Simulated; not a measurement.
# Stack of 2H-WSSe under 2H-MoS2, shifted by two thirds of the diagonal in a perpendicular field, part 2 of 2

Aim: how the stack of 2H-WSSe under 2H-MoS2, shifted by two thirds of the diagonal screens a field along its normal, and what the field does to its bands. A positive field points along +c.

Plane-wave DFT, PBE-D3(BJ), built-in PAW.

So far. Step 2 (Relaxation): The lattice constant a goes from 3.215 to 3.188 Å.

## 3. Single point, field 0, start network

A sawtooth potential applies the field, turning back in the middle of the vacuum. With the dipole correction the typed value is the field outside the slab. The induced dipole is small, so the SCF threshold is tight.

The cell differs from the one that the last finished run ended in (c 50.767 → 27.273 Å).

input.yaml

```yaml
crystal:
  lattice:
    - [3.1875561291, 0.0, 0.0]
    - [-1.5937780645, 2.7605045838, 0.0]
    - [0.0, 0.0, 27.2727936012]
  atoms:
    - { symbol: Se, position: [0.3333333333, 0.6666666667, 0.3299991974] }
    - { symbol: W, position: [0.0, 0.0, 0.3934481045] }
    - { symbol: S, position: [0.3333333333, 0.6666666667, 0.4503512909] }
    - { symbol: S, position: [0.0, 0.0, 0.5560265858] }
    - { symbol: Mo, position: [0.6666666667, 0.3333333333, 0.6129390972] }
    - { symbol: S, position: [0.0, 0.0, 0.6700008026] }
kpoints:
  mp_grid: { grid: [18, 18, 1] }
  band_path:
    path: [[0, 0, 0], [0.5, 0, 0], [0.33333333, 0.33333333, 0], [0, 0, 0]]
    npoints: 16
hamiltonian:
  xc: pbe
  dispersion: d3bj
scf:
  occupations: { method: fermi_dirac, width: 0.02585 }
  convergence: { dr2_threshold: 1.0e-10 }
efield:
  axis: 3
  dipole_correction: true
  ramp_position: 0.97
  ramp_width: 0.06
  amplitude: 0
output:
  dos: { projected: true, e_range: [-6, 5] }
  write_potential: true
  write_density: true
  volumetric_format: npy
  elf: true
```

Launch:

```console
> dft run input.yaml --threads 2 --pin off --max-ram 3072MiB --backend cpu --events-out ev --progress --plain --runs-dir out
```

Numbers of over 12 decimals in the logs are rounded to 6 here.

The program printed:

```text
[...]
Crystal: 6 atoms, lattice volume = 239.980 Å³
Basis set: ecut = 420 eV, 4747 PW (Γ)
Bands: 38, of which v1, the nominal top of the filled ones, is band 31 counted from 1 (30 counted from 0)
Symmetry: 6 space group operations
[...]
k-points: 37 of 324 (time reversal used)
[...]
SCF iter   1: F=—  HF=-23523.020520 eV  |F-HF|=—  |Δ(HF+E_count)|=         —  Δρ=4.38e-3  dr2=2.77e-1  ethr=1.77e-3  p=-0.070 e·Å  D=-5.27e-2 V/Å  ΔV_dip=1.44 eV  dr2_dipole=2.36e-2  V_vac-E_F(+/−)=4.95/3.52 eV  ⟨swp⟩=9.8  Hψ=6905  notcnv=0
efield: sawtooth ramp at fractional position 0.9700 (set: `efield.ramp_position`, or a place that a band, a saddle search or an elastic batch's reference lends), width 0.0600; the density the first Hamiltonian is built on has a dipole p = -0.070 e·Å; the dipole correction subtracts the counter field D = -5.27e-2 V/Å, which shifts the + side's vacuum level by +1.44 eV against the − side's; the planar-averaged density in the ramp window peaks in size at 1.9e-5 e/Å³
[...]
SCF iter   2: F=—  HF=-23523.016908 eV  |F-HF|=—  |Δ(HF+E_count)|=   3.61e-3  Δρ=3.12e-3  dr2=1.19e-1  ethr=4.47e-4  p=-0.037 e·Å  D=-2.76e-2 V/Å  ΔV_dip=0.75 eV  dr2_dipole=7.82e-3  V_vac-E_F(+/−)=4.95/4.20 eV  ⟨swp⟩=3.0  Hψ=2253  notcnv=0  defer=63
[...]
SCF iter  12: F=-23523.011146 eV  HF=-23523.011146 eV  |F-HF|=5.46e-11  |Δ(HF+E_count)|=  4.07e-10  Δρ=1.48e-7  dr2=8.23e-11  ethr=1.00e-12  p=-0.043 e·Å  D=-3.24e-2 V/Å  ΔV_dip=0.88 eV  dr2_dipole=3.18e-12  V_vac-E_F(+/−)=4.84/3.95 eV  ⟨swp⟩=8.8  Hψ=5252  notcnv=0
SCF 1 converged in 12 iterations: F = -23523.011146 eV  dr2 = 8.23e-11
[...]
NSCF: frozen V_eff on 49 k-points
efield: sawtooth ramp at fractional position 0.9700 (kept from the solve that this one continues, or follows in the run), width 0.0600; the density the first Hamiltonian is built on has a dipole p = -0.043 e·Å; the dipole correction subtracts the counter field D = -3.24e-2 V/Å, which shifts the + side's vacuum level by +0.88 eV against the − side's; the planar-averaged density in the ramp window peaks in size at 6.0e-6 e/Å³
[...]
SCF converged after 12 iterations
Free energy (F): -23523.011146 eV
[...]
Internal energy: -23523.011146 eV  (E = F + TS)
E sigma→0 (E₀):  -23523.011146 eV
Fermi energy:    3.237569 eV
Dipole field:    D = -0.032372 V/Å  (p = -0.042932 e·Å, saw-weighted, corrected)
Work function:   Φ+ = 4.8361 eV   Φ− = 3.9532 eV
Levels:          The Fermi level and band energies are counted from a zero that moves with the ramp; work functions are not
[...]
--- Band table (eV; the first three rows and the last of 37) ---
  k-point 0: bands = [... 27 lower, 1.0835, 1.0835, 1.8268, 2.7497, 4.8433, 4.8433, 5.1085, 5.1085, ... 3 higher]
  k-point 1: bands = [... 27 lower, 1.0085, 1.0542, 1.8271, 2.6723, 4.7904, 4.9216, 5.0080, 5.0573, ... 3 higher]
  k-point 2: bands = [... 27 lower, 0.9040, 1.0617, 1.8000, 2.4319, 4.6817, 4.7194, 4.8763, 4.9038, ... 3 higher]
  k-point 36: bands = [... 27 lower, -0.2822, 0.0189, 2.0959, 2.2040, 3.7395, 4.1657, 5.1542, 5.1580, ... 3 higher]
```

Elapsed: 59 s, on 2 threads of Arm Neoverse N1, shared host; peak memory 0.71 GiB.

Numbers from this step:

| Item | Value |
| --- | --- |
| gap on the k-mesh | 0.9898 eV |
| dipole along the normal | -0.04293 e·Å |
| gap along the path | 0.9898 eV |
| smallest direct gap along the path | 1.535 eV |
| step between the vacuum levels | 0.8829 eV |
| ionisation energy, upper face | 5.324 eV |
| electron affinity, upper face | 4.334 eV |
| ionisation energy, lower face | 4.441 eV |
| gap, the smaller of path and mesh | 0.9898 eV |

Running mean over a fixed 2.7 Å (it still follows the layers) of the planar mean; the ramp of the sawtooth is left out. Table of electron's electrostatic potential energy less the Fermi level by z:

| z (Å) | electron's electrostatic potential energy less the Fermi level (eV) |
| --- | --- |
| 3.5 | 3.95 |
| 4.0 | 3.95 |
| 4.5 | 3.95 |
| 5.0 | 3.95 |
| 5.5 | 3.94 |
| 6.0 | 3.90 |
| 6.5 | 3.73 |
| 7.0 | 2.92 |
| 7.5 | 1.21 |
| 8.0 | -0.725 |
| 8.5 | -2.69 |
| 9.0 | -5.25 |
| 9.5 | -8.76 |
| 10.0 | -10.8 |
| 10.5 | -11.2 |
| 11.0 | -11.6 |
| 11.5 | -11.4 |
| 12.0 | -8.51 |
| 12.5 | -4.69 |
| 13.0 | -2.33 |
| 13.5 | -1.34 |
| 14.0 | -1.37 |
| 14.5 | -2.40 |
| 15.0 | -4.91 |
| 15.5 | -8.92 |
| 16.0 | -11.6 |
| 16.5 | -11.8 |
| 17.0 | -11.8 |
| 17.5 | -11.4 |
| 18.0 | -8.33 |
| 18.5 | -4.32 |
| 19.0 | -1.67 |
| 19.5 | 0.752 |
| 20.0 | 3.14 |
| 20.5 | 4.45 |
| 21.0 | 4.76 |
| 21.5 | 4.82 |
| 22.0 | 4.83 |
| 22.5 | 4.84 |
| 23.0 | 4.84 |
| 23.5 | 4.84 |
| 24.0 | 4.84 |

The density of states has structure finer than the step of the table below, so its rows give means over 0.2 eV, whole bins alone (the curve runs from -6 to 1.72 eV). Peaks (eV: height): -4.95: 12.0, -4.59: 10.4, -4.29: 25.5, -4.07: 9.72, 1.09: 14.4, 1.33: 12.0, 1.61: 10.2.

The density of states by energy, zero at the Fermi level of the run, which the smearing sets inside the gap; means over each step:

energy (eV), density of states (states/eV a cell) and a bar:
```
     -5.8        2.4 #########
     -5.6        3.6 #############
     -5.4        5.3 ###################
     -5.2        4.0 ###############
     -5.0        7.5 ###########################
     -4.8        3.1 ###########
     -4.6        5.2 ###################
     -4.4        6.4 #######################
     -4.2        8.3 ##############################
     -4.0        4.9 ##################
     -3.8        3.4 ############
     -3.6        3.7 ##############
     -3.4        5.0 ##################
     -3.2        5.5 ####################
     -3.0        5.8 #####################
     -2.8        6.3 #######################
     -2.6        4.9 ##################
     -2.4        4.7 #################
     -2.2        4.0 ##############
     -2.0        3.4 ############
     -1.8        6.2 #######################
     -1.6        5.1 ##################
     -1.4        3.2 ############
     -1.2        1.3 #####
     -1.0        0.4 #
     -0.8        0.3 #
     -0.6        0.3 #
     -0.4        0.0 
     -0.2        0.0 
      0.0        0.0 
      0.2        0.0 
      0.4        0.0 
      0.6        1.0 ####
      0.8        3.2 ###########
      1.0        6.7 ########################
      1.2        5.2 ###################
      1.4        7.7 ############################
      1.6        8.1 #############################
```

Projected DOS per atom over height of the atomic layer and energy from the Fermi level. Layers: Se W S S Mo S from below.

Ten even steps from '0' (0.00 states/eV) to '9' (2.95 states/eV), each cell a mean:
```
271282
140293
120151
000000
000000
000000
000000
000000
020010
152151
121151
231303
332313
323434
323121
122121
132333
233333
111222
222333
334111
101112
```
Columns: height of the atomic layer (Å) from 9 to 18.3 (not evenly spaced); rows upwards: energy from the Fermi level (eV) from -5.96 to 1.69.

The electronic bands at the labelled points (eV, zero at the Fermi level of the run, which the smearing sets inside the gap):

| point | band 28 | band 29 | band 30 | band 31 | band 32 | band 33 | band 34 | band 35 |
| --- | --- | --- | --- | --- | --- | --- | --- | --- |
| Γ | -2.15 | -2.15 | -1.41 | -0.49 | 1.61 | 1.61 | 1.87 | 1.87 |
| halfway | -2.48 | -2.37 | -1.94 | -1.78 | 0.87 | 1.21 | 1.25 | 1.57 |
| M | -2.16 | -2.01 | -1.89 | -1.75 | 1.09 | 1.62 | 1.86 | 2.02 |
| halfway | -3.29 | -2.94 | -1.46 | -1.38 | 0.97 | 1.50 | 1.89 | 2.23 |
| K | -3.52 | -3.22 | -1.14 | -1.03 | 0.50 | 0.93 | 1.92 | 1.92 |
| halfway | -2.51 | -2.14 | -1.91 | -1.75 | 0.61 | 0.96 | 1.34 | 1.55 |
| Γ | -2.15 | -2.15 | -1.41 | -0.49 | 1.61 | 1.61 | 1.87 | 1.87 |

ELF in the ca plane at fractional y = 1.000, with atoms of W and S within 0.2 Å of it. It is the smooth field of the valence electrons, not physical close to the nuclei.

Ten even steps from '0' (0.00) to '9' (0.92), each cell a mean:
```
00000000000000000001223755732210059952674247
00000000000000001234542466424531027998863136
00000000000000014677774222257775102567632223
00000000000000136788776433478887300012112421
00000000000000125777775322468886201234312321
00000000000000012456663243246653015888852125
00000000000000000113332677623320049976874237
00000000000000000001224722742100069930474247
```
Columns run along c (16.0 Å, from fractional 0.07 to 0.66 of the cell), rows up along a (3.2 Å). Atoms in or near the plane, at fractional coordinates: W at (0.39, 0.00), S at (0.56, 0.00).

Valence density in the ca plane at fractional y = 1.000, with atoms of W and S within 0.2 Å of it. It is the smooth field of the valence electrons, not physical close to the nuclei.

Values in e/Å³, 5 rows by 16 columns, each cell a mean:
```
0.1 0.3 2.6 2.9 0.3 0.1 0.5 0.9 0.5 0.5 0.9 0.5 0.0 0.0 0.0 0.0
0.2 0.4 0.5 0.6 0.4 0.1 0.1 0.5 0.4 0.4 0.5 0.1 0.0 0.0 0.0 0.0
0.2 0.5 0.3 0.3 0.5 0.2 0.1 0.2 0.5 0.5 0.2 0.1 0.0 0.0 0.0 0.0
0.1 0.4 0.9 1.1 0.3 0.1 0.2 0.7 0.4 0.4 0.7 0.2 0.0 0.0 0.0 0.0
0.1 0.2 3.2 3.5 0.2 0.1 0.6 0.8 0.6 0.6 0.8 0.6 0.0 0.0 0.0 0.0
```
Columns run along c (16.0 Å, from fractional 0.29 to 0.88 of the cell), rows up along a (3.2 Å). Atoms in or near the plane, at fractional coordinates: W at (0.39, 0.00), S at (0.56, 0.00), S at (0.67, 0.00).

Electrostatic potential energy in the ca plane at fractional y = 1.000, with atoms of W and S within 0.2 Å of it. With pseudopotentials it is smooth inside the atoms' cores, unlike the true potential.

Ten even steps from '0' (-41 eV) to '9' (8 eV), each cell a mean:
```
99998610002799999841114888621127999999999999
99988751126899999974347888863368999999999999
99877887678888999998888767888899999999999999
98766888888777899999988645789999999999999999
98767888888878999999988656789999999999999999
99888874457889999987678877876689999999999999
99998720004899999962126888731148999999999999
99998600002799999841314898612217999999999999
```
Columns run along c (16.0 Å, from fractional 0.29 to 0.88 of the cell; values clipped at the 3rd and 97th percentile), rows up along a (3.2 Å). Atoms in or near the plane, at fractional coordinates: W at (0.39, 0.00), S at (0.56, 0.00), S at (0.67, 0.00).

The gap is 0.99 eV, with the valence edge 5.32 eV and the conduction edge 4.33 eV under the upper vacuum level. Spin-orbit coupling, left out in this run, matters for the bands of elements this heavy.

## 4. Single point, field 0.1 V/Å

input.yaml: that of step 3 with these lines changed.

```diff
@@ -26,7 +26,6 @@
   dipole_correction: true
-  ramp_position: 0.97
-  ramp_width: 0.06
-  amplitude: 0
+  ramp_position: 0.9542
+  ramp_width: 0.0862
+  amplitude: 0.1
 output:
-  dos: { projected: true, e_range: [-6, 5] }
   write_potential: true
@@ -34,2 +33 @@
   volumetric_format: npy
-  elf: true
```

The program printed:

```text
[...]
Crystal: 6 atoms, lattice volume = 239.980 Å³
Basis set: ecut = 420 eV, 4747 PW (Γ)
Bands: 38, of which v1, the nominal top of the filled ones, is band 31 counted from 1 (30 counted from 0)
Symmetry: 6 space group operations
[...]
k-points: 37 of 324 (time reversal used)
[...]
k-point 0: bands = [... 27 lower, 1.0429, 1.0429, 1.8393, 2.7576, 4.8850, 4.8850, 5.1457, 5.1457, ... 3 higher]
  k-point 1: bands = [... 27 lower, 0.9677, 1.0135, 1.8408, 2.6803, 4.8345, 4.9605, 5.0517, 5.1011, ... 3 higher]
  k-point 2: bands = [... 27 lower, 0.8772, 1.0762, 1.8144, 2.4407, 4.7155, 4.7388, 4.8589, 4.9408, ... 3 higher]
  k-point 36: bands = [... 27 lower, -0.3205, 0.0610, 2.1405, 2.1634, 3.7843, 4.1261, 5.1143, 5.1954, ... 3 higher]
[key lines of the parts left out:]
SCF converged after 16 iterations
Free energy (F): -23523.009418 eV
Fermi energy:    3.256750 eV
Dipole field:    D = 0.006301 V/Å  (p = 0.008356 e·Å, saw-weighted, corrected)
```

It took 65 s on 2 threads; peak memory 0.69 GiB.

The dipole is 0.00836 e·Å, 0.0513 e·Å from its value without field, and the gap 1.027 eV.

## 5. Single point, field -0.1 V/Å

input.yaml: that of step 4 with these lines changed.

```diff
@@ -28,3 +28,3 @@
   ramp_width: 0.0862
-  amplitude: 0.1
+  amplitude: -0.1
 output:
```

The program printed:

```text
[...]
Crystal: 6 atoms, lattice volume = 239.980 Å³
Basis set: ecut = 420 eV, 4747 PW (Γ)
Bands: 38, of which v1, the nominal top of the filled ones, is band 31 counted from 1 (30 counted from 0)
Symmetry: 6 space group operations
[...]
k-points: 37 of 324 (time reversal used)
[...]
k-point 0: bands = [... 27 lower, 1.1281, 1.1281, 1.8173, 2.7486, 4.8047, 4.8047, 5.0703, 5.0703, ... 3 higher]
  k-point 1: bands = [... 27 lower, 1.0533, 1.0994, 1.8164, 2.6714, 4.7498, 4.8848, 4.9677, 5.0170, ... 3 higher]
  k-point 2: bands = [... 27 lower, 0.9189, 1.0657, 1.7881, 2.4309, 4.6357, 4.7021, 4.8677, 4.9132, ... 3 higher]
  k-point 36: bands = [... 27 lower, -0.2395, -0.0182, 2.0555, 2.2486, 3.6989, 4.2093, 5.1235, 5.1979, ... 3 higher]
[key lines of the parts left out:]
SCF converged after 16 iterations
Free energy (F): -23523.018004 eV
Fermi energy:    3.217507 eV
Dipole field:    D = -0.071050 V/Å  (p = -0.094228 e·Å, saw-weighted, corrected)
```

It took 65 s on 2 threads; peak memory 0.69 GiB.

The dipole is -0.0942 e·Å, -0.0513 e·Å from its value without field, and the gap 0.950 eV.

## 6. Response, atoms held

This step: plane-wave DFT, PBE-D3(BJ), built-in PAW; response to a field along the normal, atoms held.

The dipoles give the slope, and the difference of two potentials shows where the field is screened.

This step gave:

```yaml
equivalent_conductor_thickness_p_eps_0ae: 10.55 Å
distance_between_the_outer_atoms: 9.273 Å
```

Table of dipole of the cell by applied field:

| applied field (V/Å) | dipole of the cell (e·Å) |
| --- | --- |
| -0.1000 | -0.0942 |
| 0.0000 | -0.0429 |
| 0.1000 | 0.00836 |

Local field over the applied field, running mean. From the potentials at -0.1 and 0.1 V/Å; running mean over 2.8 Å. Local field over applied field against z:

z (Å), local field over applied field and a bar:
```
        5      0.994 ##############################
        6      0.952 #############################
        7      0.763 #######################
        8      0.447 #############
        9      0.158 ####
       10      0.047 
       11      0.043 
       12      0.106 ##
       13      0.222 ######
       14      0.248 ######
       15      0.163 ####
       16      0.061 #
       17      0.044 
       18      0.139 ###
       19      0.406 ###########
       20      0.726 #####################
       21      0.941 ############################
       22      0.992 ##############################
       23      0.999 ##############################
```

The induced electron density oscillates, so the rows of the table below give means over windows of 2.98 Å about each position, cut where the curve ends. Its maxima inside the range that stand out by 2 % of the span (Å: e/Å³ per V/Å): 8.0: 0.00362, 10.8: 4.2e-4, 14.3: 0.00203, 17.3: 4.7e-4. Its minima: 10.1: -7.9e-4, 13.1: -0.00206, 16.1: -3.2e-4, 19.2: -0.00362.

Electrons, planar mean, per unit field. The induced electron density by z; means over each step:

| z (Å) | induced electron density (e/Å³ per V/Å) |
| --- | --- |
| 5.61 | 2.7e-4 |
| 8.59 | 0.00151 |
| 11.57 | -4.1e-4 |
| 14.55 | 4.2e-4 |
| 17.53 | -5.6e-4 |
| 20.51 | -0.00124 |

The smaller of the gaps on the path and on the k-mesh, counted as 0 under 0.03 eV. The gap by applied field:

| applied field (V/Å) | gap (eV) |
| --- | --- |
| -0.1000 | 0.950 |
| 0.0000 | 0.990 |
| 0.1000 | 1.03 |

By hand: between -0.1 and 0.1 V/Å the dipole changes by 0.1026 e·Å, a slope of 0.5129 e·Å²/V. A perfect conductor of thickness t has p = ε₀AEt, so t = 180.95 × 0.5129 / 8.799 = 10.55 Å (e/ε₀ = 180.95 V·Å, A in Å²).

The induced dipole is that of a conductor 10.55 Å thick.

## 7. Outcome

```json
{"gap without field": "0.990 eV", "ionisation energy, upper face": "5.32 eV", "electron affinity, upper face": "4.33 eV", "step between the vacuum levels": "0.883 eV", "equivalent conductor thickness, atoms held": "10.5 Å"}
```

In words: The induced dipole equals that of a perfect conductor 10.55 Å thick, while the outer atoms lie 9.27 Å apart; an out-of-plane ε follows only once a thickness t is chosen, by 1 − 1/ε = 10.55 Å / t. The two faces differ: the vacuum level above lies 0.88 eV higher than the one below. The gap goes from 0.99 eV to 0.95 eV at -0.1 V/Å. Semilocal functionals give gaps that are too small, and excitons are not included. Spin-orbit coupling is left out, which matters for the bands of elements this heavy.

[Logs are printed without paths, hosts, clocks, repeated set-up lines and the standing remarks that a program may print on its own settings, such as how far it seeks lower states.]

[Hosts, paths, dates, database ids (printed as entryN), source tags and the programs' standing remarks are cut or masked in the printed files.]

[Maps of the electrostatic potential energy from the program leave out the sawtooth potential of an applied field or a dipole correction, so their vacuum need not be flat; planar profiles and work functions include it.]

[The density of states shown here was stored with 400 of the rows of the run's finer table, so its peaks can read low, often by over a quarter, or be missed, and its means over a window can be off by a tenth or more.]
